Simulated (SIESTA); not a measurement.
## Worked example: self-consistent single point of SnPt (P1, 4 atoms in the cell) in SIESTA

Level of theory: LDA PW92, numerical atomic orbitals TZP, PseudoDojo LDA standard norm-conserving potentials (rewritten from UPF to PSML) (SIESTA).

This input was run:

```
# files in the folder: Sn.psml Pt.psml (PseudoDojo LDA standard)
SystemName  SnPt
SystemLabel siesta

NumberOfAtoms                4
NumberOfSpecies              2
%block ChemicalSpeciesLabel
  1 50 Sn
  2 78 Pt
%endblock ChemicalSpeciesLabel
LatticeConstant              4.144070 Ang
%block LatticeVectors
     1.000000000    0.000000000    0.000000000
    -0.500000000    0.866025429    0.000000000
     0.000000000    0.000000000    1.321304901
%endblock LatticeVectors
AtomicCoordinatesFormat      ScaledCartesian
%block AtomicCoordinatesAndAtomicSpecies
     0.493001500    0.283849361    0.983237150  1
    -0.006582000    0.587877114    0.332069026  1
     0.001721000   -0.011112838    0.656819345  2
     0.011859000    0.005412659    0.009830508  2
%endblock AtomicCoordinatesAndAtomicSpecies

XC.functional                LDA
XC.authors                   PW92
PAO.BasisSize                TZP
PAO.EnergyShift              0.005 Ry
MeshCutoff                   400 Ry
%block kgrid.MonkhorstPack
    5   0   0  0.0
    0   5   0  0.0
    0   0   4  0.0
%endblock kgrid.MonkhorstPack
OccupationFunction           FD
ElectronicTemperature        100.0 meV

MaxSCFIterations             150
SCF.Mixer.Method             Pulay
SCF.Mixer.Weight             0.2
SCF.Mixer.History            6
SCF.DM.Tolerance             1.0E-04
Diag.ParallelOverK           true
WriteForces                  true
```

The program printed (abridged):

```
reinit: Reading from file input.fdf

reinit: System Name: SnPt
reinit: System Label: siesta

coor:   Atomic-coordinates input format  =     Cartesian coordinates
coor:                                          (in units of alat)

siesta: Atomic coordinates (Bohr) and species
siesta:      3.86077   2.22287   7.69988  1        1
siesta:     -0.05154   4.60376   2.60048  1        2
siesta:      0.01348  -0.08703   5.14366  2        3
siesta:      0.09287   0.04239   0.07698  2        4

siesta: System type = bulk

initatomlists: Number of atoms, orbitals, and projectors:      4    94   100

siesta: ******************** Simulation parameters ****************************
redata: Spin configuration                          = none
redata: Time-Reversal Symmetry                      = T
redata: Number of Atomic Species                    =        2
redata: Mesh Cutoff                                 =   400.0000 Ry
redata: Net charge of the system                    =     0.0000 |e|
redata: Min. number of SCF Iter                     =        0
redata: Max. number of SCF Iter                     =      150
redata: SCF convergence failure will abort job
redata: SCF mix quantity                            = Hamiltonian
redata: Mix DM or H after convergence               =   F
redata: Recompute H after scf cycle                 =   F
redata: Mix DM in first SCF step                    =   T
redata: No kicks to SCF
redata: DM Mixing Weight for Kicks                  =     0.5000
redata: Require Harris convergence for SCF          =   F
redata: Harris energy tolerance for SCF             =     0.000100 eV
redata: Require DM convergence for SCF              =   T
redata: DM tolerance for SCF                        =     0.000100
redata: Require EDM convergence for SCF             =   F
redata: EDM tolerance for SCF                       =     0.001000 eV
redata: Require H convergence for SCF               =   T
redata: Hamiltonian tolerance for SCF               =     0.001000 eV
redata: Require (free) Energy convergence for SCF   =   F
redata: (free) Energy tolerance for SCF             =     0.000100 eV
redata: Using DFT-D3 dispersion                     =   F
redata: Using Saved Data (generic)                  =   F
redata: Method of Calculation                       = Diagonalization
redata: Electronic Temperature                      =  1160.4518 K
redata: Number of TDED substeps                     =        3
redata: Dynamics option                             = Single-point calculation
redata: Save all siesta data in one NC              =   F
redata: ***********************************************************************

%block SCF.Mixers
  Pulay
%endblock SCF.Mixers

%block SCF.Mixer.Pulay
  # Mixing method
  method pulay
  variant stable

  # Mixing options
  weight 0.2000
  weight.linear 0.2000
  history 6
%endblock SCF.Mixer.Pulay

DM_history_depth set to one: no extrapolation allowed by default for geometry relaxation
Size of DM history Fstack: 1
Total number of electrons:    64.000000
Total ionic charge:    64.000000

* ProcessorY, Blocksize:    1  64

* Orbital distribution balance (max,min):    94    94

k-point displ. along   3 input, could be:     0.00    0.50
 Kpoints in:           60 . Kpoints trimmed:           53

siesta: k-grid: Number of k-points = 53
siesta: k-points from Monkhorst-Pack grid
siesta: k-cutoff (effective) =    10.360 Ang
siesta: k-point supercell and displacements
siesta: k-grid:     5     0     0      0.000
siesta: k-grid:     0     5     0      0.000
siesta: k-grid:     0     0     4      0.000

diag: Algorithm                                     = D&C
diag: Parallel over k                               =   F
diag: Use parallel 2D distribution                  =   F
diag: Parallel block-size                           = 64
diag: Parallel distribution                         =     1 x     1
diag: Used triangular part                          = Lower
diag: Absolute tolerance                            =  0.100E-15
diag: Orthogonalization factor                      =  0.100E-05
diag: Memory factor                                 =  1.0000

superc: Internal auxiliary supercell:     7 x     7 x     5  =     245
superc: Number of atoms, orbitals, and projectors:    980  23030  24500

                        Single-point calculation

superc: Internal auxiliary supercell:     7 x     7 x     5  =     245
superc: Number of atoms, orbitals, and projectors:    980  23030  24500

outcell: Unit cell vectors (Ang):
        4.144070    0.000000    0.000000
       -2.072035    3.588870    0.000000
        0.000000    0.000000    5.475580

outcell: Cell vector modules (Ang)   :    4.144070    4.144070    5.475580
outcell: Cell angles (23,13,12) (deg):     90.0000     90.0000    120.0000
outcell: Cell volume (Ang**3)        :     81.4357
new_DM -- step:     1
Initializing Density Matrix...

Attempting to read DM from file... Failed...
DM filled with atomic data:

InitMesh: MESH = 48 x 48 x 72 = 165888
InitMesh: Mesh cutoff (required, used) =   400.000   477.867 Ry

stepf: Fermi-Dirac step function

        iscf     Eharris(eV)        E_KS(eV)     FreeEng(eV)     dDmax    Ef(eV) dHmax(eV)
   scf:    1   -11337.908526   -11377.174304   -11377.257561  1.530987 -2.707974 14.801542
   scf:    2   -11393.560816   -11388.231927   -11388.276850  0.229585 -3.592381  3.215576
   scf:    3   -11388.985558   -11388.727293   -11388.767013  0.075361 -3.790983  1.550221
   scf:    4   -11388.884392   -11388.824373   -11388.863202  0.062251 -3.914743  0.279349
   scf:    5   -11388.830084   -11388.829137   -11388.868562  0.004696 -3.903095  0.017872
   scf:    6   -11388.828821   -11388.829002   -11388.868563  0.001260 -3.902703  0.034237
   scf:    7   -11388.828556   -11388.828945   -11388.868459  0.003413 -3.908237  0.055736
   scf:    8   -11388.828921   -11388.829002   -11388.868648  0.000953 -3.905761  0.000742
   scf:    9   -11388.828994   -11388.828998   -11388.868648  0.000055 -3.905839  0.000605

SCF Convergence by DM+H criterion
max |DM_out - DM_in|         :     0.0000545093
max |H_out - H_in|      (eV) :     0.0006053142
SCF cycle converged after 9 iterations

Using DM_out to compute the final energy and forces

siesta: E_KS(eV) =           -11388.8290

siesta: E_KS - E_eggbox =    -11388.8290

siesta: Atomic forces (eV/Ang):
     1    0.398971    0.109723    0.245133
     2    0.520467   -0.507589   -0.105439
     3   -0.378632    0.322130    0.688879
     4   -0.541341    0.074834   -0.827603
   Tot   -0.000535   -0.000902    0.000969
   Max    0.827603
   Res    0.454259    sqrt( Sum f_i^2 / 3N )
   Max    0.827603    constrained

Stress tensor Voigt[x,y,z,yz,xz,xy] (kbar):       15.98       38.96       35.37        1.64        0.06        2.28
(Free)E + p*V (eV/cell)   -11390.3986
Target enthalpy (eV/cell)   -11388.8686

siesta: Program's energy decomposition (eV):
siesta: Ebs     =     -1835.121224
siesta: Eions   =     14464.385017
siesta: Ena     =      1670.950366
siesta: Ekin    =      4573.267744
siesta: Enl     =      -781.208703
siesta: Eso     =         0.000000
siesta: Edftu   =         0.000000
siesta: DEna    =        80.538926
siesta: DUscf   =         2.061556
siesta: DUext   =         0.000000
siesta: Ex      =     -2272.485649
siesta: Ec      =      -197.568222
siesta: Exc     =     -2470.053871
siesta: Eharris =    -11388.828994
siesta: Etot    =    -11388.828998
siesta: FreeEng =    -11388.868648

siesta: Atomic forces (eV/Ang):
siesta:      1    0.398971    0.109723    0.245133
siesta:      2    0.520467   -0.507589   -0.105439
siesta:      3   -0.378632    0.322130    0.688879
siesta:      4   -0.541341    0.074834   -0.827603
siesta: ----------------------------------------
siesta:    Tot   -0.000535   -0.000902    0.000969

siesta: Stress tensor (static) (eV/Ang**3):
siesta:     0.009973    0.001424    0.000040
siesta:     0.001424    0.024315    0.001023
siesta:     0.000040    0.001023    0.022074

siesta: Cell volume =         81.435720 Ang**3

siesta: Pressure (static):
siesta:                Solid            Molecule  Units
siesta:          -0.00020462         -0.00030917  Ry/Bohr**3
siesta:          -0.01878743         -0.02838638  eV/Ang**3
siesta:         -30.10078301        -45.47999955  kBar
```

The run converged in 9 iterations.

The starting cell comes from a database of computed structures (which also holds hypothetical and non-ambient phases and stackings), without a prior relaxation at this level. Its atoms were displaced at random from the sites of space group no. 194. Spin polarisation is off. Values carry the incompleteness of an atom-centred basis. With a pressure of about -3 GPa the cell is away from its equilibrium volume at this level.

Cost on one core of a shared machine: roughly 60 s.
